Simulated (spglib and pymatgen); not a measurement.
# SrCuO$_{2}$: one structure

Space group Cmcm (No. 63); a = 3.5947 Å, b = 16.2031 Å, c = 3.9212 Å, α = 90.00°, β = 90.00°, γ = 90.00°

| atom | site | symmetry | x | y | z |
|---|---|---|---|---|---|
| Sr | 4c | m2m | 0.0000 | 0.3325 | 0.2500 |
| Cu | 4c | m2m | 0.0000 | 0.0629 | 0.2500 |
| O | 4c | m2m | 0.0000 | 0.1796 | 0.2500 |
| O | 4c | m2m | 0.0000 | 0.0539 | 0.7500 |

Question: List the strongest reflections for Co Kα radiation (λ = 1.79026 Å).

Answer: Simulated powder pattern, Co Kα, λ = 1.79026 Å (kinematic, ideal powder, no thermal factors, no anomalous dispersion; the 30 strongest lines at most, above 1 %, up to 2θ = 90°):

| 2θ (°) | I/Imax (%) | hkl |
|---|---|---|
| 25.53 | 12 | (040) |
| 29.38 | 5.0 | (021) |
| 29.56 | 18 | (110) |
| 34.81 | 65 | (130) |
| 37.05 | 62 | (041) |
| 38.72 | 4.5 | (060) |
| 40.03 | 100 | (111) |
| 43.67 | 12 | (150) |
| 44.21 | 12 | (131) |
| 47.47 | 3.6 | (061) |
| 51.74 | 5.0 | (151) |
| 52.46 | 19 | (080) |
| 54.33 | 29 | (002) |
| 54.77 | 22 | (170) |
| 59.66 | 7.2 | (081) |
| 59.74 | 21 | (200) |
| 61.79 | 26 | (171) |
| 63.06 | 3.1 | (112) |
| 66.16 | 21 | (132) |
| 67.07 | 4.1 | (0 10 0) |
| 72.15 | 5.7 | (152) |
| 72.42 | 20 | (241) |
| 73.90 | 2.2 | (191) |
| 78.90 | 10 | (082) |
| 80.79 | 13 | (172) |
| 82.10 | 2.5 | (1 11 0) |
| 83.49 | 9.0 | (280) |
| 85.01 | 15 | (202) |
| 88.10 | 15 | (1 11 1) |
| 89.48 | 5.0 | (281) |

Coordinates from mp-5787 of the Materials Project (computed, not measured). (spglib and pymatgen; tolerance 0.01 Å.)
